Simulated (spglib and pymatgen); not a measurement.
Total pair distribution g(r) of the ideal crystal, all pairs weighted alike, broadened by a Gaussian of σ = 0.08 Å:

```
r (Å) | g(r)
      1.6 |  0.00
      1.7 |  0.07
      1.8 | ##### 0.87
      1.9 | ############### 2.37
      2.0 | ######### 1.37
      2.1 | # 0.17
      2.2 |  0.00
      2.3 |  0.02
      2.4 | ## 0.30
      2.5 | ######### 1.37
      2.6 | ##################### 3.42
      2.7 | ############################## 4.79
      2.8 | ############### 2.32
      2.9 | ## 0.27
      3.0 |  0.02
      3.1 | ## 0.28
      3.2 | ####### 1.04
      3.3 | ##### 0.80
      3.4 | # 0.20
      3.5 | ## 0.39
      3.6 | #### 0.56
      3.7 | #### 0.70
      3.8 | ########### 1.77
      3.9 | ######## 1.30
      4.0 | # 0.21
      4.1 | # 0.08
      4.2 | #### 0.68
      4.3 | ######## 1.32
      4.4 | ##### 0.76
      4.5 | ####### 1.18
      4.6 | ################## 2.92
      4.7 | ################## 2.91
      4.8 | ######## 1.32
      4.9 | ### 0.46
      5.0 | ### 0.42
      5.1 | ### 0.48
      5.2 | ## 0.32
      5.3 | ## 0.36
      5.4 | ##### 0.86
      5.5 | #### 0.61
      5.6 | # 0.17
      5.7 | ### 0.46
      5.8 | ##### 0.78
      5.9 | ###### 0.99
      6.0 | ############## 2.27
```

Pick the candidate that matches the pair distribution.
A) Sr4As2O, I4/mmm (No. 139), a = b = 4.8578 Å, c = 16.3489 Å, α = β = γ = 90.00°
B) Sr3(FeO3)2, I4/mmm (No. 139), a = b = 3.8918 Å, c = 20.0043 Å, α = β = γ = 90.00°
C) Sr4Bi2O, I4mm (No. 107), a = b = 5.0300 Å, c = 17.6522 Å, α = β = γ = 90.00°
D) Sr2FeO4, I4/mmm (No. 139), a = b = 3.8397 Å, c = 12.3817 Å, α = β = γ = 90.00°

D, Sr2FeO4, I4/mmm (No. 139), a = b = 3.8397 Å, c = 12.3817 Å, α = β = γ = 90.00°

Other candidates: Sr4As2O, DFT-relaxed, Materials Project mp-8299; Sr4Bi2O, DFT-relaxed, Materials Project mp-1218382; Sr3(FeO3)2, DFT-relaxed, Materials Project mp-18924.

Coordinates from mp-19102 of the Materials Project (computed, not measured). Worked out with spglib and pymatgen to 0.01 Å.
